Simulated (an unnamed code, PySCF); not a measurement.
Reaction (SMILES): [GeH3][c]1ccco1 + 8 [H][H] (H2) -> 4 C (CH4) + [GeH4] (GeH4) + O (H2O)
Structures are relaxed separately at B3LYP-D3(BJ)/def2-TZVP in the unnamed code. Unstable Hartree-Fock reference: [GeH3][c]1ccco1.

Wanted: energy of full hydrogenation (0 K, with B3LYP-D3(BJ) harmonic zero-point energies from PySCF), in kcal/mol. Valence correlation only, unless marked. No spin-orbit coupling. Frozen are the shells of the preceding noble gas and the d and f shells that filled before the atom's block. Non-relativistic. Basis-set limits of correlation are two-point, X^-3; Hartree-Fock from the larger set.

CCSD(T)/CBS(cc-pVTZ,cc-pVQZ) (unnamed code) gives -119.1 kcal/mol.

Q: Another calculation gave -119.5 kcal/mol. Which level was it?
A. PBE-QIDH/def2-TZVPD (unnamed code)
B. r2SCAN/def2-TZVPD (unnamed code)
C. wB97M-V/def2-TZVPD (unnamed code)
D. CAM-B3LYP/def2-TZVPD (unnamed code)

A: C, wB97M-V/def2-TZVPD (unnamed code). The others give -124.2 (PBE-QIDH), -116.2 (r2SCAN), -127.1 (CAM-B3LYP) kcal/mol.
